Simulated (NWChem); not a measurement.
System: C3H5B; SMILES C#CBC

NWChem input:

```
start job
memory heap 200 mb stack 900 mb global 1100 mb
geometry units angstroms noautosym nocenter noautoz
  B     -0.601561     0.562663    -0.008217
  C     -0.147232    -0.888361    -0.001787
  C      0.217519    -2.052968     0.001244
  H      0.535839    -3.080493     0.003799
  H     -1.795538     0.772600     0.014436
  C      0.388337     1.770707    -0.012694
  H      0.268124     2.295857     0.954314
  H      0.091711     2.513725    -0.772191
  H      1.448318     1.512945    -0.138054
end
basis spherical
  B library pcsseg-1
  C library pcsseg-1
  H library pcsseg-1
end
dft
  xc bhlyp
  iterations 150
end
property
  shielding
end
task dft property
```

Geometry: optimised at PBE0/def2-SVP.

GIAO values for the isolated, static molecule; σ is the absolute isotropic shielding, δ = σ(reference) − σ with the isolated reference molecule computed at the same levels (11B: boron trifluoride, 13C: tetramethylsilane, 1H: tetramethylsilane).

Atoms are numbered as in the input.

Question: Predict the main results of this run. (BHandHLYP/pcSseg-1, GIAO.) Quantities: δ B1 (ppm); δ C2 (ppm); δ C3 (ppm); δ H4 (ppm); δ H5 (ppm); δ C6 (ppm); δ H7 (rotor mean) (ppm).

Answer: 
```yaml
"δ B1 (ppm)": 59.0
"δ C2 (ppm)": 93.3
"δ C3 (ppm)": 133.8
"δ H4 (ppm)": 4.95
"δ H5 (ppm)": 6.37
"δ C6 (ppm)": 15.3
"δ H7 (rotor mean) (ppm)": 1.09
```
